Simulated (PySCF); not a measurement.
Gas-phase reaction: 3 MoO3 + 3 Cl2 ⇌ 3 MoO2Cl2 + O3

Method: PySCF energies plus ideal-gas RRHO corrections (1 bar). † marks an energy on the PBE0/def2-TZVP geometry and frequencies. MP2 and CCSD(T) freeze the core. All species are closed-shell singlets. B3LYP is the form with VWN-RPA correlation. Mo: scalar-relativistic def2 core potential, no spin-orbit coupling. MP2 isn't extrapolated to the basis-set limit. CCSD(T) isn't extrapolated to the basis-set limit. Strong static correlation: MoO3, O3. Warning, large T1 diagnostic: MoO2Cl2, MoO3, O3 (CCSD(T)/def2-SVP†).

```json
[
 {"level": "B3LYP/def2-TZVP†", "ΔH°(298 K), kJ": "-672"},
 {"level": "CCSD(T)/def2-SVP†", "ΔH°(298 K), kJ": "…"},
 {"level": "HF/def2-TZVP†", "ΔH°(298 K), kJ": "…"},
 {"level": "M06-2X/def2-TZVP†", "ΔH°(298 K), kJ": "-692"},
 {"level": "MP2/def2-TZVPP†", "ΔH°(298 K), kJ": "…"},
 {"level": "PBE/def2-TZVP†", "ΔH°(298 K), kJ": "-703"},
 {"level": "PBE0/def2-QZVP†", "ΔH°(298 K), kJ": "…"},
 {"level": "r2SCAN/def2-TZVP†", "ΔH°(298 K), kJ": "-761"},
 {"level": "LDA/def2-TZVP†", "ΔH°(298 K), kJ": "-795"}
]
```

Some entries are withheld; supply them.


- CCSD(T)/def2-SVP†, ΔH°(298 K), kJ: -777
- HF/def2-TZVP†, ΔH°(298 K), kJ: -669
- MP2/def2-TZVPP†, ΔH°(298 K), kJ: -748
- PBE0/def2-QZVP†, ΔH°(298 K), kJ: -711
